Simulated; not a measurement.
Related cells compared by their band gap.

Cell A: Si3N4 (P6₃/m), 14 atoms in the cell, k-point mesh 12×6×6 on the run's own vectors.
```yaml
crystal:
  lattice:
    - [0.00000, 0.00000, 2.92640]
    - [7.66369, 0.00000, 0.00000]
    - [-3.83185, 6.63695, 0.00000]
  atoms:
    - { symbol: Si, position: [0.75000, 0.23109, 0.82498] }
    - { symbol: Si, position: [0.25000, 0.76891, 0.17502] }
    - { symbol: Si, position: [0.25000, 0.40610, 0.23109] }
    - { symbol: Si, position: [0.75000, 0.59390, 0.76891] }
    - { symbol: Si, position: [0.75000, 0.17502, 0.40610] }
    - { symbol: Si, position: [0.25000, 0.82498, 0.59390] }
    - { symbol: N, position: [0.75000, 0.33333, 0.66667] }
    - { symbol: N, position: [0.25000, 0.66667, 0.33333] }
    - { symbol: N, position: [0.75000, 0.96916, 0.67000] }
    - { symbol: N, position: [0.25000, 0.03084, 0.33000] }
    - { symbol: N, position: [0.25000, 0.29917, 0.96916] }
    - { symbol: N, position: [0.75000, 0.70083, 0.03084] }
    - { symbol: N, position: [0.75000, 0.33000, 0.29917] }
    - { symbol: N, position: [0.25000, 0.67000, 0.70083] }
```

Cell B: SiO2 (I-42d), 96 atoms in the cell, the relaxed perfect crystal repeated, atoms not moved again; this is a cell whose start was taken from, or built on, an entry of a structure database, and that this text hasn't matched to a measured one, k-point mesh 2×2×2 on the run's own vectors.

Plane-wave PAW calculations with the program, its default PAW set, cutoff 500 eV. The structures are at rest with PBE; other levels are single points on them. Neutral cells; Fermi-Dirac smearing of at most 0.05 eV in the solids, energies taken to zero width. The lattices are those relaxed with PBE, so at other levels the solids can be strained. No structure search was made; lower ones may exist. A dispersion term ran beside these levels; it doesn't touch the electrons. Gaps are highest filled to lowest empty Kohn-Sham level on the run's k-point mesh, states of defects and surfaces included; edges off the mesh make the true gap smaller, and under 0.08 eV counts as none; a gap is called direct where the least direct separation is within 0.02 eV of it.

**Question.** Give the band gap (eV) at the level r2SCAN, cell by cell.

**Answer.** 
| system | r2SCAN |
|---|---|
| A | 4.90 (indirect) |
| B | 6.37 |

With r2SCAN the value of B exceeds that of A by 1.47 eV.
